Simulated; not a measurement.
## Structural relaxation of random alloy of the zinc-blende GaP-GaAs line, x = 0.125 (64 atoms)

Wanted: the relaxed structure of random alloy of the zinc-blende GaP-GaAs line, x = 0.125 (64 atoms) and its electronic structure.

Main program and level: unnamed code; Kohn-Sham DFT, PBE, PAW (set soft_2), plane waves.

### 1. Set-up

The cell holds 64 atoms: 32 Ga, 28 P and 4 As. Cell: a = 11.080 Å, b = 11.080 Å, c = 11.080 Å, α = 90.0°, β = 90.0°, γ = 90.0°. It derives from GaP (zinc-blende GaP-GaAs) and GaAs, repeated 2×2×2. Zinc-blende GaP-GaAs: 64 atoms, 4 of 32 P sites given to As at random, cell and internal coordinates interpolated linearly between the end members (Vegard's rule); not relaxed, displaced by a Gaussian of 0.02 Å. Lattice constants are starting values near those of PBE.

Limits known from the start: The host structure and its lattice constant were typed by rule, without a check against the phase diagram. Only the Γ point is sampled in the main run, in a cell whose shortest periodic width is 11 Å.

### 2. Single point at the start

The forces at the start show how far the geometry lies from a minimum of this functional.

Input file input.yaml:

```yaml
crystal:
  lattice:
    - [11.08, 0.0, 0.0]
    - [0.0, 11.08, 0.0]
    - [0.0, 0.0, 11.08]
  atoms:
    - { symbol: Ga, position: [0.99925, 0.9999, 0.99614] }
    - { symbol: P, position: [0.12796, 0.12176, 0.12348] }
    - { symbol: Ga, position: [0.00091, 0.24775, 0.24809] }
    - { symbol: As, position: [0.12336, 0.376, 0.37914] }
    - { symbol: Ga, position: [0.25007, 0.99798, 0.25097] }
    - { symbol: P, position: [0.37392, 0.12497, 0.37712] }
    - { symbol: Ga, position: [0.24865, 0.25002, 0.99841] }
    - { symbol: P, position: [0.37472, 0.37546, 0.12322] }
    - { symbol: Ga, position: [0.99939, 0.99957, 0.49885] }
    - { symbol: P, position: [0.12286, 0.12243, 0.62472] }
    - { symbol: Ga, position: [0.99951, 0.25403, 0.74561] }
    - { symbol: P, position: [0.1252, 0.37567, 0.87745] }
    - { symbol: Ga, position: [0.25091, 0.99848, 0.75] }
    - { symbol: P, position: [0.37598, 0.12443, 0.87639] }
    - { symbol: Ga, position: [0.24663, 0.25312, 0.50265] }
    - { symbol: P, position: [0.37439, 0.3761, 0.62509] }
    - { symbol: Ga, position: [0.9985, 0.50016, 0.00181] }
    - { symbol: P, position: [0.12431, 0.62432, 0.12487] }
    - { symbol: Ga, position: [0.00078, 0.75231, 0.24885] }
    - { symbol: P, position: [0.12592, 0.87539, 0.37165] }
    - { symbol: Ga, position: [0.24924, 0.49976, 0.24993] }
    - { symbol: P, position: [0.37559, 0.62132, 0.37508] }
    - { symbol: Ga, position: [0.24878, 0.7474, 0.00095] }
    - { symbol: P, position: [0.37633, 0.87382, 0.12652] }
    - { symbol: Ga, position: [0.99931, 0.50012, 0.49802] }
    - { symbol: P, position: [0.12786, 0.6202, 0.62483] }
    - { symbol: Ga, position: [0.00125, 0.74633, 0.74966] }
    - { symbol: P, position: [0.12486, 0.87649, 0.87725] }
    - { symbol: Ga, position: [0.24927, 0.4975, 0.75247] }
    - { symbol: P, position: [0.3772, 0.62417, 0.87563] }
    - { symbol: Ga, position: [0.25069, 0.75102, 0.50037] }
    - { symbol: P, position: [0.37754, 0.87186, 0.62688] }
    - { symbol: Ga, position: [0.50069, 0.99961, 0.00212] }
    - { symbol: P, position: [0.62077, 0.1271, 0.1257] }
    - { symbol: Ga, position: [0.49795, 0.25078, 0.24945] }
    - { symbol: P, position: [0.62967, 0.37831, 0.3758] }
    - { symbol: Ga, position: [0.7487, 0.99895, 0.24941] }
    - { symbol: P, position: [0.87399, 0.12337, 0.37393] }
    - { symbol: Ga, position: [0.7495, 0.24907, 0.99874] }
    - { symbol: P, position: [0.87332, 0.3796, 0.12234] }
    - { symbol: Ga, position: [0.49816, 0.00078, 0.49942] }
    - { symbol: P, position: [0.62577, 0.12644, 0.62728] }
    - { symbol: Ga, position: [0.50136, 0.24821, 0.752] }
    - { symbol: As, position: [0.62181, 0.37479, 0.8741] }
    - { symbol: Ga, position: [0.74809, 0.00107, 0.74967] }
    - { symbol: P, position: [0.87684, 0.12232, 0.87653] }
    - { symbol: Ga, position: [0.7509, 0.25023, 0.49744] }
    - { symbol: As, position: [0.87455, 0.37221, 0.62124] }
    - { symbol: Ga, position: [0.50592, 0.50175, 0.00324] }
    - { symbol: P, position: [0.62423, 0.62626, 0.12626] }
    - { symbol: Ga, position: [0.50109, 0.75001, 0.24959] }
    - { symbol: P, position: [0.62126, 0.8761, 0.37576] }
    - { symbol: Ga, position: [0.75202, 0.4995, 0.25314] }
    - { symbol: As, position: [0.87419, 0.62273, 0.37669] }
    - { symbol: Ga, position: [0.74915, 0.74774, 0.00023] }
    - { symbol: P, position: [0.87637, 0.87544, 0.1259] }
    - { symbol: Ga, position: [0.50742, 0.50148, 0.50276] }
    - { symbol: P, position: [0.62142, 0.62566, 0.6264] }
    - { symbol: Ga, position: [0.49934, 0.74842, 0.75072] }
    - { symbol: P, position: [0.62443, 0.87393, 0.87707] }
    - { symbol: Ga, position: [0.75241, 0.50055, 0.74918] }
    - { symbol: P, position: [0.87593, 0.6265, 0.87614] }
    - { symbol: Ga, position: [0.74738, 0.74939, 0.50065] }
    - { symbol: P, position: [0.87612, 0.87673, 0.62637] }
kpoints:
  mp_grid: { grid: [1, 1, 1] }
hamiltonian:
  xc: pbe
scf:
  occupations: { method: fermi_dirac, width: 0.025 }
output:
  forces: true
```

Command:

```bash
> dft run input.yaml --threads 4 --pin off --max-ram 8192MiB --backend cpu --events-out ev --progress --plain --runs-dir out
```

Numbers of over 12 decimals in the logs are rounded to 6 here.

The program printed:

```text
Engine: dft, x86_64-unknown-linux-gnu
Pseudopotentials: kind: paw
Pseudopotential: Ga, paw, valence charge 13, recommended cutoff 420 eV (normal), Ga.paw
Pseudopotential: P, paw, valence charge 5, recommended cutoff 420 eV (normal), P.paw
Pseudopotential: As, paw, valence charge 15, recommended cutoff 420 eV (normal), As.paw
[... 5 lines on functional and potentials left out ...]
Crystal: 64 atoms, lattice volume = 1360.252 Å³
Basis set: ecut = 420 eV, 26745 PW (Γ), exchange–correlation on 150×150×150 points (8 copies of the dense FFT grid, shifted against one another)
Bands: 372, of which v1, the nominal top of the filled ones, is band 308 counted from 1 (307 counted from 0)
Symmetry: 1 space group operations
Space group: P1 (ITA 1), of the structure as read, at distance tolerance 1.1e-4 Å
k-points: 1
[... 7 lines on functional and potentials left out ...]
Initial density: superposition of atomic densities (neutral atoms: chi_scale 0, normalization atom), corrected by the library's trained network
Initial wavefunctions: pseudopotential atomic-orbital guess
Functional: x = pbe(κ = 0.804, μ = 0.219515), c = pbe(β = 0.066725)
SCF iter   1: F=—  HF=-161661.119065 eV  |F-HF|=—  |Δ(HF+E_count)|=         —  Δρ=1.71e-3  dr2=2.99e-2  ethr=1.77e-3  ⟨swp⟩=7.0  Hψ=1448  notcnv=0  defer=15
preconditioner: auto → Resta (q_TF=auto, 2.391 Å⁻¹)  ε∞=4.1  [insulator: Δε(μ)=1.337 eV  Ē_g=13.825 eV  σ=0.025 eV  W_gap=1.00  n_scr=304 (ndim 8)  ℏωp=24.2 eV  f_vac=0.024  D(μ)=0.00/eV (n_scr^D=0)  ε∞_Penn≈4.1]
SCF iter   2: F=—  HF=-161661.054924 eV  |F-HF|=—  |Δ(HF+E_count)|=   6.41e-2  Δρ=6.83e-4  dr2=8.40e-3  ethr=4.86e-6  ⟨swp⟩=3.0  Hψ=808  notcnv=0  defer=35
SCF iter   3: F=—  HF=-161661.054283 eV  |F-HF|=—  |Δ(HF+E_count)|=   6.40e-4  Δρ=4.13e-4  dr2=1.20e-3  ethr=1.36e-6  ⟨swp⟩=2.0  Hψ=607  notcnv=0  defer=20
automatic band count: iteration 3 solves 357 bands in place of 372: the levels show a gap, and the empty bands left out lie too high to hold charge; the band table lists the bands solved (type scf.n_extra_bands for more)
SCF iter   4: F=—  HF=-161661.053860 eV  |F-HF|=—  |Δ(HF+E_count)|=   4.24e-4  Δρ=1.38e-4  dr2=1.99e-4  ethr=1.95e-7  ⟨swp⟩=2.0  Hψ=607  notcnv=0  defer=20
SCF iter   5: F=—  HF=-161661.053870 eV  |F-HF|=—  |Δ(HF+E_count)|=   9.93e-6  Δρ=3.10e-5  dr2=1.69e-5  ethr=3.24e-8  ⟨swp⟩=2.0  Hψ=627  notcnv=0  defer=20
SCF iter   6: F=—  HF=-161661.053208 eV  |F-HF|=—  |Δ(HF+E_count)|=   6.62e-4  Δρ=1.57e-5  dr2=2.86e-6  ethr=2.74e-9  ⟨swp⟩=2.0  Hψ=627  notcnv=0  defer=20
SCF iter   7: F=—  HF=-161661.053208 eV  |F-HF|=—  |Δ(HF+E_count)|=   5.07e-7  Δρ=6.76e-6  dr2=5.32e-7  ethr=4.65e-10  ⟨swp⟩=3.0  Hψ=630  notcnv=0  defer=20
SCF iter   8: F=-161661.053209 eV  HF=-161661.053209 eV  |F-HF|=5.07e-8  |Δ(HF+E_count)|=   5.97e-7  Δρ=2.11e-6  dr2=7.17e-8  ethr=1.62e-11  ⟨swp⟩=5.0  Hψ=1312  notcnv=0
SCF 1 converged in 8 iterations: F = -161661.053209 eV  dr2 = 7.17e-8
  greatest PAW one-centre occupation: 0.999 electrons in one spin orbital (limit 2), on the As atom at site 47 (counted from 0), in its partial waves of l = 2
SCF converged after 8 iterations
Free energy (F): -161661.053209 eV
Harris-Foulkes:  -161661.053209 eV  (|F-HF|=5.07e-8)
Internal energy: -161661.053209 eV  (E = F + TS)
E sigma→0 (E₀):  -161661.053209 eV
Fermi energy:    7.547681 eV
--- Per-component energies (eV) ---
  E_band       = -3110.570795
  E_kinetic    = 6076.111127
  E_local      = -81150.262512  (includes V_loc(G=0)·N_el)
  E_nonlocal   = 11873.768946
  E_hartree    = 38220.259508
  E_xc         = -4238.502180
  E_vxc        = -3860.689370  (∫ρ·V_xc dr)
  E_paw        = -86953.653522  (= ΣΔE_a)
  E_vpaw       = -12490.047355  (= ΣTr[D̂ρ^β])
  E_aug_tail   = -0.003362  (compensation charges beyond the density's cutoff)
  E_ewald      = -45488.771214
  E_smearing   = -0.000000  (= −TS)
  E_closure    = 0.000000  (closes the sum)
  Σ components = -161661.053209   (vs F -161661.053209, Δ=0.00e0)
--- Forces (eV/Å), atoms counted from 1 ---
  atom   1  Ga     0.14992660    -0.08571617     0.51042861
  atom   2  P     -0.28738887     0.19031420     0.02058139
  atom   3  Ga    -0.35271878    -0.12169282    -0.37010265
  atom   4  As     0.05231992    -0.22454507    -0.86042914
  atom   5  Ga     0.30893886     0.18605416    -0.14419096
  atom   6  P     -0.16330565     0.23768023    -0.06824028
  atom   7  Ga     0.23517108    -0.11744652     0.15595422
  atom   8  P     -0.02526131     0.08272667     0.10205182
  atom   9  Ga     0.00988951    -0.08775651    -0.06908622
  atom  10  P      0.23691466     0.19736777     0.08873817
  atom  11  Ga     0.56883292    -0.90518304     0.95707024
  atom  12  P     -0.30732218    -0.07721523    -0.22356248
  atom  13  Ga     0.01166919     0.05414340     0.07254270
  atom  14  P     -0.11785384    -0.09532599    -0.14246964
[...]
atom  63  Ga    -0.24484351     0.58988583     0.42480132
  atom  64  P     -0.18113481    -0.34845505    -0.13247893
  max |Σ_I F_I| component: 7.02e-6 eV/Å
```

It took 24 s on 4 threads of Intel Xeon at 2.50GHz (Skylake/Cascade Lake), shared host; peak memory 1.7 GiB; 76 s of CPU time.

The column dr2 measures how far the density is from self-consistency, as an energy; F and HF (Harris–Foulkes) agree once it is small.

Numbers from this run:

```yaml
free_energy: -161661.0532 eV
free_energy_per_atom: -2525.9540 eV/atom
scf_cycles: 8
r_m_s_force_component: 0.3315 eV/Å
longest_force: 1.435 eV/Å
fermi_energy: 7.548 eV
```

The r.m.s. force component of 0.33 eV/Å sets the starting point.

Length of the force by element:

| element | coordination | atoms | mean length of the force (eV/Å) | spread | least | most |
| --- | --- | --- | --- | --- | --- | --- |
| As | all | 4 | 0.758 | 0.105 | 0.628 | 0.891 |
| Ga | all | 32 | 0.543 | 0.339 | 0.0913 | 1.43 |
| P | all | 28 | 0.410 | 0.182 | 0.12 | 0.766 |

### 3. Cell and atoms relaxed

The cell is relaxed with the atoms, since the starting lattice needn't suit this functional.

Changes to input.yaml since step 2:

```diff
@@ -15 +15,5 @@
   forces: true
+relax:
+  f_tol: 0.04
+  max_steps: 150
+  cell: {}
```

The program printed:

```text
[...]
Crystal: 64 atoms, lattice volume = 1360.252 Å³
Basis set: ecut = 420 eV, 26745 PW (Γ), exchange–correlation on 150×150×150 points (8 copies of the dense FFT grid, shifted against one another)
Bands: 372, of which v1, the nominal top of the filled ones, is band 308 counted from 1 (307 counted from 0)
Symmetry: 1 space group operations
[...]
k-points: 1
[...]
SCF iter   1: F=—  HF=-161661.119066 eV  |F-HF|=—  |Δ(HF+E_count)|=         —  Δρ=1.71e-3  dr2=2.99e-2  ethr=1.77e-3  ⟨swp⟩=7.0  Hψ=1448  notcnv=0  defer=15
[...]
SCF iter   8: F=-161661.053209 eV  HF=-161661.053209 eV  |F-HF|=5.30e-8  |Δ(HF+E_count)|=   6.03e-7  Δρ=2.11e-6  dr2=7.40e-8  ethr=1.62e-11  ⟨swp⟩=3.0  Hψ=1617  notcnv=0
SCF 1 converged in 8 iterations: F = -161661.053209 eV  dr2 = 7.40e-8
[...]
relax step   1: F+E_penalty+E_count = -161661.05320868 eV  Δ(F+E_penalty+E_count) = +0.000e0 eV  max|allowed force component| = 9.571e-1 eV/Å  Δτ_max = 0.0000 Å  P = +0.304 GPa  Ω = 1360.252 Å³  (8 SCF iters, dr2 threshold 1.00e-7 eV, accepted)
[...]
relax step   2: F+E_penalty+E_count = -161661.78694309 eV  Δ(F+E_penalty+E_count) = -7.337e-1 eV  max|allowed force component| = 2.821e-1 eV/Å  Δτ_max = 0.1266 Å  P = +0.033 GPa  Ω = 1362.133 Å³  energy of the carried Pulay correction = -3.983e-4 eV  (7 SCF iters, dr2 threshold 6.40e-6 eV, accepted)
[...]
relax step   3: F+E_penalty+E_count = -161661.84215728 eV  Δ(F+E_penalty+E_count) = -5.521e-2 eV  max|allowed force component| = 1.522e-2 eV/Å  Δτ_max = 0.0346 Å  P = +0.003 GPa  Ω = 1362.502 Å³  energy of the carried Pulay correction = -4.763e-4 eV  (6 SCF iters, dr2 threshold 4.97e-6 eV, accepted)
[...]
relax step   4: F+E_penalty+E_count = -161661.84215740 eV  Δ(F+E_penalty+E_count) = -1.237e-7 eV  max|allowed force component| = 1.525e-2 eV/Å  Δτ_max = 0.0000 Å  P = +0.004 GPa  Ω = 1362.502 Å³  stress off target by 4.57e-2 GPa  SCF on the basis re-selected at this cell (its energy is not comparable with the rows above)  (6 SCF iters)
basis re-selected at this cell: Δ(F+E_penalty+E_count) = -1.237e-7 eV, ΔP = +0.001 GPa vs the last step (what re-selecting the basis moved, of the pressure what is left beyond the Pulay correction that the steps carried, after the strain that the cell walked since its last selection, [...]
SCF converged after 6 iterations
Free energy (F): -161661.842157 eV
[...]
Internal energy: -161661.842157 eV  (E = F + TS)
E sigma→0 (E₀):  -161661.842157 eV
Fermi energy:    7.521475 eV
[...]
--- Forces (eV/Å), atoms counted from 1 ---
  atom   1  Ga    -0.00695783    -0.00196564     0.00171677
  atom   2  P     -0.00099350     0.00508800    -0.00023817
  atom   3  Ga    -0.00251820     0.00299899    -0.00144950
  atom   4  As     0.01266140     0.00190001    -0.00785720
  atom   5  Ga    -0.00352320     0.00070653     0.00820175
  atom   6  P      0.00163683    -0.00391360    -0.00607074
  atom   7  Ga    -0.00099461     0.00565671     0.00194192
  atom   8  P     -0.00390777     0.00709617     0.00189443
  atom   9  Ga    -0.00533714    -0.00346253     0.00304295
  atom  10  P      0.00632735    -0.00006798     0.00204881
  atom  11  Ga    -0.00282683    -0.00115842    -0.00272895
  atom  12  P      0.00629048    -0.00472250    -0.00475063
  atom  13  Ga    -0.00385355     0.00221202    -0.00212104
  atom  14  P      0.00045591     0.00031632     0.00000576
[...]
atom  63  Ga     0.00399474     0.00466476     0.00239481
  atom  64  P     -0.00258069     0.00610972    -0.00081950
  max |Σ_I F_I| component: 1.12e-6 eV/Å
--- Stress (GPa, compression-positive) ---
        0.005510       0.035834      -0.007228
        0.035834       0.007361      -0.010437
       -0.007228      -0.010437      -0.000317
  P = ⅓ Tr σ = 0.0042 GPa (0.042 kbar)
--- Relaxed structure (3 steps of the walk, 3 accepted, 1 SCFs on fresh bases) ---
  F+E_penalty+E_count = -161661.84215740 eV   max|allowed force component| = 1.525e-2 eV/Å   (the final SCF, on the basis selected at the relaxed cell)
  cell:  # Å, volume = 1362.5022 Å³
    - [11.086019, -0.00322564, 0.00108926]
    - [-0.00322564, 11.085448, 0.00117531]
    - [0.00108926, 0.00117531, 11.086856]
  atoms:
    - { symbol: Ga, position: [1.000601, 0.998802, 0.999723] }
    - { symbol: P, position: [0.125245, 0.123478, 0.124262] }
    - { symbol: Ga, position: [-0.00281739, 0.246118, 0.247297] }
    - { symbol: As, position: [0.126798, 0.373700, 0.374189] }
[...]
- { symbol: P, position: [0.874994, 0.875843, 0.626334] }
```

The job ended after 2 min (4 threads; peak memory 1.8 GiB).

Relaxation path:

| step | energy less that of the first step (eV) | largest force component (eV/Å) | pressure (GPa) | volume (Å³) |
| --- | --- | --- | --- | --- |
| 1 | 0.0000 | 0.9571 | 0.30 | 1360.25 |
| 2 | -0.7337 | 0.2821 | 0.03 | 1362.13 |
| 3 | -0.7889 | 0.0152 | 0.00 | 1362.50 |
| 4* | -0.7889 | 0.0153 | 0.00 | 1362.50 |

Relaxation steps marked * repeat the geometry before them on a plane-wave basis chosen anew for their cell, so energy and pressure can jump there.

| cell as run | before | after | change |
| --- | --- | --- | --- |
| a (Å) | 11.080 | 11.086 | +0.1 % |
| b (Å) | 11.080 | 11.085 | +0.0 % |
| c (Å) | 11.080 | 11.087 | +0.1 % |
| α (°) | 90.00 | 89.99 | -0.0 % |
| β (°) | 90.00 | 89.99 | -0.0 % |
| γ (°) | 90.00 | 90.03 | +0.0 % |
| volume (Å³/atom) | 21.25 | 21.29 | +0.2 % |

The atoms that moved most (Å, as changes of fractional coordinates times the final cell):

| atom | dx | dy | dz | length |
| --- | --- | --- | --- | --- |
| Ga11 | 0.044 | -0.088 | 0.095 | 0.137 |
| Ga49 | -0.106 | 0.017 | -0.002 | 0.107 |
| Ga15 | 0.072 | -0.078 | 0.005 | 0.106 |
| Ga53 | -0.057 | -0.033 | -0.066 | 0.093 |
| P36 | -0.074 | -0.051 | -0.018 | 0.092 |
| Ga57 | -0.082 | -0.018 | -0.029 | 0.089 |
| Ga25 | 0.052 | 0.036 | 0.058 | 0.085 |
| P26 | -0.005 | 0.076 | 0.029 | 0.082 |

The relaxation changed the energy by -12.3 meV/atom, and atoms moved by 0.052 Å r.m.s., 0.14 Å at most.

### 4. Local order after relaxation

Bonds before and after, by the cutoffs listed below:

| pair | bonds before | bonds after | mean before (Å) | mean after (Å) | spread before (Å) | spread after (Å) |
| --- | --- | --- | --- | --- | --- | --- |
| Ga-P | 112 | 112 | 2.400 | 2.393 | 0.027 | 0.006 |
| Ga-As | 16 | 16 | 2.395 | 2.454 | 0.036 | 0.006 |

Density 4.14 g/cm³, 21.29 Å³ an atom.

Pair distribution functions g(r), in bins of 0.2 Å:

| r (Å) | total | Ga-Ga | Ga-P | Ga-As | P-P | P-As | As-As |
| --- | --- | --- | --- | --- | --- | --- | --- |
| 2.30 | 4.46 | 0.00 | 10.20 | 0.00 | 0.00 | 0.00 | 0.00 |
| 2.50 | 1.46 | 0.00 | 1.75 | 11.15 | 0.00 | 0.00 | 0.00 |
| 2.70 | 0.00 | 0.00 | 0.00 | 0.00 | 0.00 | 0.00 | 0.00 |
| 2.90 | 0.00 | 0.00 | 0.00 | 0.00 | 0.00 | 0.00 | 0.00 |
| 3.10 | 0.00 | 0.00 | 0.00 | 0.00 | 0.00 | 0.00 | 0.00 |
| 3.30 | 0.00 | 0.00 | 0.00 | 0.00 | 0.00 | 0.00 | 0.00 |
| 3.50 | 0.00 | 0.00 | 0.00 | 0.00 | 0.00 | 0.00 | 0.00 |
| 3.70 | 0.00 | 0.00 | 0.00 | 0.00 | 0.00 | 0.00 | 0.00 |
| 3.90 | 6.33 | 12.09 | 0.00 | 0.00 | 13.32 | 12.47 | 17.35 |
| 4.10 | 0.28 | 1.11 | 0.00 | 0.00 | 0.00 | 0.00 | 0.00 |
| 4.30 | 0.00 | 0.00 | 0.00 | 0.00 | 0.00 | 0.00 | 0.00 |
| 4.50 | 2.97 | 0.00 | 6.20 | 4.25 | 0.00 | 0.00 | 0.00 |
| 4.70 | 1.85 | 0.00 | 3.46 | 5.35 | 0.00 | 0.00 | 0.00 |
| 4.90 | 0.00 | 0.00 | 0.00 | 0.00 | 0.00 | 0.00 | 0.00 |
| 5.10 | 0.00 | 0.00 | 0.00 | 0.00 | 0.00 | 0.00 | 0.00 |
| 5.30 | 0.00 | 0.00 | 0.00 | 0.00 | 0.00 | 0.00 | 0.00 |
| 5.50 | 1.59 | 3.04 | 0.00 | 0.00 | 3.25 | 3.78 | 0.00 |
| 5.70 | 0.07 | 0.27 | 0.00 | 0.00 | 0.00 | 0.00 | 0.00 |
| 5.90 | 0.29 | 0.00 | 0.61 | 0.36 | 0.00 | 0.00 | 0.00 |
| 6.10 | 2.50 | 0.00 | 4.97 | 5.20 | 0.00 | 0.00 | 0.00 |
| 6.30 | 0.00 | 0.00 | 0.00 | 0.00 | 0.00 | 0.00 | 0.00 |
| 6.50 | 0.00 | 0.00 | 0.00 | 0.00 | 0.00 | 0.00 | 0.00 |
| 6.70 | 3.21 | 6.32 | 0.00 | 0.00 | 6.50 | 6.85 | 1.48 |
| 6.90 | 1.20 | 2.49 | 0.00 | 0.00 | 2.19 | 2.81 | 1.46 |
| 7.10 | 1.24 | 0.00 | 2.46 | 2.64 | 0.00 | 0.00 | 0.00 |
| 7.30 | 1.37 | 0.00 | 2.77 | 2.60 | 0.00 | 0.00 | 0.00 |
| 7.50 | 0.00 | 0.00 | 0.00 | 0.00 | 0.00 | 0.00 | 0.00 |
| 7.70 | 0.21 | 0.59 | 0.00 | 0.00 | 0.25 | 0.08 | 1.12 |

Bonds by pair of elements; cutoffs follow the first minimum of g(r), held within bounds set by covalent radii, and pairs that aren't listed don't count as bonded:

| pair A-B | cutoff (Å) | bonds | mean length (Å) | spread (Å) | shortest (Å) | B about A | A about B |
| --- | --- | --- | --- | --- | --- | --- | --- |
| Ga-P | 2.83 | 112 | 2.39 | 0.006 | 2.38 | 3.5 | 4 |
| Ga-As | 2.88 | 16 | 2.45 | 0.006 | 2.44 | 0.5 | 4 |

How many atoms have how many bonded neighbours:

| element | mean | 4 |
| --- | --- | --- |
| As | 4 | 4 |
| Ga | 4 | 32 |
| P | 4 | 28 |

Bond angles (no mean is given where the spread exceeds 20°):

| angle | count | mean (°) | spread (°) |
| --- | --- | --- | --- |
| Ga-P-Ga | 168 | 110 | 0.7 |
| P-Ga-P | 148 | 110 | 0.7 |
| As-Ga-P | 40 | 109 | 0.9 |
| Ga-As-Ga | 24 | 110 | 0.9 |
| As-Ga-As | 4 | 108 | 0.7 |

Rings of the network by King's shortest-path rule, up to 12 atoms, one path for each pair of neighbours; H, halogens, alkali and alkaline-earth atoms are left out, and the last column divides by all other atoms, bonded or not:

| ring size (atoms) | rings | per network atom |
| --- | --- | --- |
| 6 | 128 | 2 |

With the cutoffs above, all As atoms have 4, all Ga atoms have 4 and all P atoms have 4 bonded neighbours. The Ga-P-Ga angle averages 110° with a spread of 0.7°. All rings counted have 6 atoms.

(Part 1 of 3 ends here.)

[Logs are printed without paths, hosts, clocks, repeated set-up lines and the standing remarks that a program may print on its own settings, such as how far it seeks lower states.]

[Hosts, paths, dates, database ids (printed as entryN), source tags and the programs' standing remarks are cut or masked in the printed files.]
